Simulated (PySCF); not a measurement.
Precursor series Mo F-CH3. All species are isolated molecules in the gas phase. One relaxed conformer stands for each flexible species; it need not be the lowest.

The HOMO from two functionals at the same geometries (BP86-D3(BJ)/def2-SVP), both in PySCF: PBE-D3(BJ)/def2-TZVP and B3LYP-D3(BJ)/def2-TZVP. B3LYP has the VWN-RPA correlation part, as in Gaussian. 

```tsv
species	PBE-D3(BJ)/def2-TZVP (eV)	B3LYP-D3(BJ)/def2-TZVP (eV)
1 of 6 F replaced by CH3 ([Mo(F)5(CH3)])	-8.21	-9.59
2 of 6 F replaced by CH3 ([Mo(F)4(CH3)2])	-7.43	-8.72
3 of 6 F replaced by CH3 ([Mo(F)3(CH3)3])	-7.17	-8.41
4 of 6 F replaced by CH3	-6.78	-7.86
```

Over these rows, drawn at random from the members with no instability flagged (it was tested for open shells, ions and some series alone), PBE minus B3LYP-D3(BJ): mean +1.25 eV, from +1.09 eV to +1.38 eV.
